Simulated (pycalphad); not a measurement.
All values are pycalphad results on the COST 507 light-alloy database (1999) (1 atm), not direct measurements. These are 1990s assessments: newer ones move some temperatures and phases. Diffusion is slow at the low end, where real alloys seldom reach equilibrium.

Molar enthalpy of Al-0.39Ti (at.%) in equilibrium (SER reference):

| T (K) | H (kJ/mol) | phases |
|---|---|---|
| 1850 | 57.58 | LIQUID |
| 1775 | 55.20 | LIQUID |
| 1700 | 52.81 | LIQUID |
| 1625 | 50.43 | LIQUID |
| 1550 | 48.04 | LIQUID |
| 1475 | 45.66 | LIQUID |
| 1400 | 43.28 | LIQUID |
| 1325 | 40.89 | LIQUID |
| 1250 | 38.51 | LIQUID |
| 1175 | 36.13 | LIQUID |
| 1125 | 34.54 | LIQUID |
| 1100 | 33.75 | LIQUID |
| 1025 | 31.19 | LIQUID + AL3M_D022 |
| 950 | 28.71 | LIQUID + AL3M_D022 |
| 925 | 17.42 | FCC_A1 |
| 900 | 16.59 | FCC_A1 |
| 875 | 15.77 | FCC_A1 |
| 800 | 13.37 | FCC_A1 + AL3M_D022 |
| 725 | 11.06 | FCC_A1 + AL3M_D022 |
| 650 | 8.84 | FCC_A1 + AL3M_D022 |
| 575 | 6.70 | FCC_A1 + AL3M_D022 |
| 500 | 4.64 | FCC_A1 + AL3M_D022 |

Cooling from 1100 K to 925 K, across the freezing range, releases 16.3 kJ/mol, or 603 J/g. The slope is 32 J/(mol K) in the liquid and 33 J/(mol K) just below the solidus, where it includes any heat of precipitation. Liquidus 1098 K, solidus 936 K. Changes were sought between steps of 25 K, so a narrower field can be missed.

Database names, with the compositions (at.%) that they take in these runs: AL3M_D022: Al 75 Ti 25. FCC_A1 is fcc.
